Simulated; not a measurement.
# The potential step between two gates: Hf2NOF MXene under 2H-MoS2, AC

Two oppositely charged gates put a neutral stack in a displacement field D. The voltage between them is D/ε₀ times an electrical distance, shorter than the real one because the stack screens.

**Method.** Plane waves with PAW datasets (the program's set soft_2), PBE-D3(BJ); isolated slab, charged sheets 4 Å from the outer atoms behind model barriers, atoms held. Voltages count from the uncharged case.

| run | D/ε₀ (V/nm) | step in an electron's potential, upper less lower gate (eV) |
| --- | --- | --- |
| run 1 | −1.810 | −1.498 |
| run 2 | 0.000 | 0.000 |
| run 3 | 0.905 | 0.749 |
| run 4 | 1.810 | 1.496 |
| run 5 | 2.714 | 2.242 |
| run 6 | 3.619 | ? |

Q: Estimate the withheld value from the rows shown.

A least-squares line through the 5 rows shown has slope 0.8268 and intercept −0.0006; no row lies more than 0.001 eV off it. The size of the slope, 0.827 nm, is the electrical distance; the sheets are 1.890 nm apart, and screening reaches beyond the outer atoms. At 3.619 it gives 0.8268 × 3.619 + (−0.0006) = 2.992 eV, beyond the rows fitted. Rounding and scatter of the rows alone allow about ±0.002 eV there.

The run itself gives 2.983 eV: a miss of −0.009 eV, or 0.3 % of the value. Screening stays linear to within 1 % over this range.

Caveats: The gates are model sheets, not atoms. Spin-orbit coupling is left out, which changes the bands of elements this heavy.

Measured cost of this study's runs, whether or not they are used above (PBE-D3(BJ), Hf2MoS2NOF, 8 atoms, cutoff 420 eV), all on 4 threads of Arm Neoverse V1, shared host:

| run | k-mesh | runs | wall time |
| --- | --- | --- | --- |
| cell relaxation | 12×12×1 | 1 | 4.2 min |
| SCF, bands and DOS | 30×30×1 | 3 | 2.9 to 3.5 min each |
| SCF and bands | 30×30×1 | 3 | 3 to 3.2 min each |
